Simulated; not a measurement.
Band structure of Li2S (P1, 3 atoms in the cell).

```
CELL_PARAMETERS angstrom
      0.00000     2.86000     2.86000
      2.86000     0.00000     2.86000
      2.86000     2.86000     0.00000
ATOMIC_POSITIONS crystal
  Li 0.24969 0.21607 0.25865
  Li 0.73156 0.75944 0.72872
  S  0.01875 0.02449 0.01263
```

Computed with PBE (plane waves, PAW).

Settings: kpoints.mp_grid.grid = 5 5 5; hamiltonian.xc = pbe; hamiltonian.pseudopotentials = {kind: paw} (the program's default PAW files); scf.occupations.method = fermi_dirac; scf.occupations.width = 0.0015 Ry; kpoints.band_path.npoints = 8.

The starting cell has typed, rounded lattice constants, without a prior relaxation at this level. Its atoms were displaced at random from the sites of space group no. 225.

Task: Predict the gap along the standard path and the places of the band edges.

Result: The gap along the path is 3.29 eV, from Γ to X; the smallest direct gap on it is 4.08 eV.

Levels in eV from the top of the valence band on the path, bands 3 to 9:
| point | 3 | 4 | 5 | 6 | 7 | 8 | 9 |
|---|---|---|---|---|---|---|---|
| Γ | -11.07 | -0.24 | -0.19 | 0.00 | 4.08 | 6.16 | 6.27 |
| X | -10.55 | -2.23 | -1.57 | -1.32 | 3.29 | 6.69 | 11.08 |
| W | -10.54 | -2.00 | -1.89 | -1.64 | 5.22 | 7.17 | 8.54 |
| K | -10.55 | -2.18 | -1.96 | -1.18 | 4.52 | 7.40 | 9.27 |
| L | -10.67 | -2.89 | -0.72 | -0.48 | 5.99 | 6.30 | 6.66 |
| U | -10.55 | -2.09 | -1.94 | -1.31 | 4.50 | 7.35 | 9.50 |

Keys are those of the program.
